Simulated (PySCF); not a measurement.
Gas-phase reaction: 2 GeF3 + 4 I2 = 2 GeI4 + 3 F2

Computed with PySCF and rigid-rotor harmonic-oscillator thermochemistry at 1 bar. † marks an energy on the PBE0/def2-TZVP geometry and frequencies; other levels use their own. MP2 freezes the core. Open shells (unrestricted): GeF3 (multiplicity 2); the rest are closed-shell singlets. I: scalar-relativistic def2 core potential, no spin-orbit coupling. Ge: all electrons, no relativistic terms. GeF3: computed as isolated molecules; such fragments, hydroxides, amides, oligomers or adducts are transient or little studied in the gas. MP2 isn't extrapolated to the basis-set limit; its ΔH°(298 K) is 1039.2 kJ in def2-SVP and 1047.2 kJ in def2-TZVPP. The harmonic model lacks anharmonicity and excited electronic states, which grow with temperature; levels with a mode under 35 cm⁻¹ are left out. Soft modes under 120 cm⁻¹ make the harmonic entropy rough for GeI4.

ΔH° and ΔS° at 298 K: BLYP/def2-TZVP† 1119 kJ, -172 J/K; MP2/def2-SVP† 1039 kJ, -172 J/K; MP2/def2-TZVPP† 1047 kJ, -172 J/K; PBE/def2-SVP 967 kJ, -172 J/K.

Problem. With the heat capacities included, give log10 K (1 bar) at 500, 1200, 1400, 1800, 2000 K from BLYP/def2-TZVP†, MP2/def2-SVP†, MP2/def2-TZVPP†, PBE/def2-SVP.

Solution. 
| T (K) | BLYP/def2-TZVP† | MP2/def2-SVP† | MP2/def2-TZVPP† | PBE/def2-SVP |
|---|---|---|---|---|
| 500 | -125.8 | -117.4 | -118.3 | -109.9 |
| 1200 | -57.2 | -53.7 | -54.1 | -50.6 |
| 1400 | -50.2 | -47.2 | -47.5 | -44.5 |
| 1800 | -40.7 | -38.4 | -38.7 | -36.3 |
| 2000 | -37.4 | -35.4 | -35.6 | -33.5 |
